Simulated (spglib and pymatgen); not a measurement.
Space group P2₁/m (No. 11); a = 5.0722 Å, b = 9.6308 Å, c = 7.5162 Å, α = γ = 90.00°, β = 99.80°

```
atom  site  symmetry       x       y       z
----  ----  --------  ------  ------  ------
La      2e         m  0.0853  0.7500  0.0009
V       2e         m  0.2625  0.2500  0.6525
V       4f         1  0.4400  0.0725  0.3007
O       2e         m  0.0670  0.7500  0.3495
O       2e         m  0.2769  0.2500  0.2736
O       4f         1  0.3873  0.0919  0.5601
O       4f         1  0.2190  0.5122  0.1459
O       2e         m  0.6175  0.7500  0.1223
O       4f         1  0.7133  0.1108  0.2140
```

Problem. Which reflections appear in the electron diffraction pattern down [112]?

Solution. one of each Friedel pair, out to 0.74 1/Å (kinematic intensities, thin crystal, no double diffraction; above 0.5 % of the strongest):

```json
[
 {"hkl": "1 -1 0", "g (1/Å)": "0.225", "d (Å)": "4.436", "I (%)": "3.9"},
 {"hkl": "1 1 -1", "g (1/Å)": "0.245", "d (Å)": "4.088", "I (%)": "14"},
 {"hkl": "0 2 -1", "g (1/Å)": "0.248", "d (Å)": "4.037", "I (%)": "37"},
 {"hkl": "2 0 -1", "g (1/Å)": "0.400", "d (Å)": "2.500", "I (%)": "0.8"},
 {"hkl": "1 -3 1", "g (1/Å)": "0.406", "d (Å)": "2.466", "I (%)": "9.3"},
 {"hkl": "1 3 -2", "g (1/Å)": "0.438", "d (Å)": "2.285", "I (%)": "26"},
 {"hkl": "2 2 -2", "g (1/Å)": "0.489", "d (Å)": "2.044", "I (%)": "8.3"},
 {"hkl": "0 4 -2", "g (1/Å)": "0.495", "d (Å)": "2.019", "I (%)": "11"},
 {"hkl": "3 -1 -1", "g (1/Å)": "0.601", "d (Å)": "1.663", "I (%)": "3.1"},
 {"hkl": "2 -4 1", "g (1/Å)": "0.608", "d (Å)": "1.646", "I (%)": "1.7"},
 {"hkl": "3 1 -2", "g (1/Å)": "0.624", "d (Å)": "1.604", "I (%)": "17"},
 {"hkl": "1 -5 2", "g (1/Å)": "0.633", "d (Å)": "1.579", "I (%)": "2.1"},
 {"hkl": "1 5 -3", "g (1/Å)": "0.668", "d (Å)": "1.497", "I (%)": "1.4"},
 {"hkl": "3 -3 0", "g (1/Å)": "0.676", "d (Å)": "1.479", "I (%)": "100"},
 {"hkl": "3 3 -3", "g (1/Å)": "0.734", "d (Å)": "1.363", "I (%)": "31"},
 {"hkl": "0 6 -3", "g (1/Å)": "0.743", "d (Å)": "1.346", "I (%)": "43"}
]
```

Structure: Materials Project mp-29855, relaxed with DFT. By spglib and pymatgen, symprec 0.01 Å.
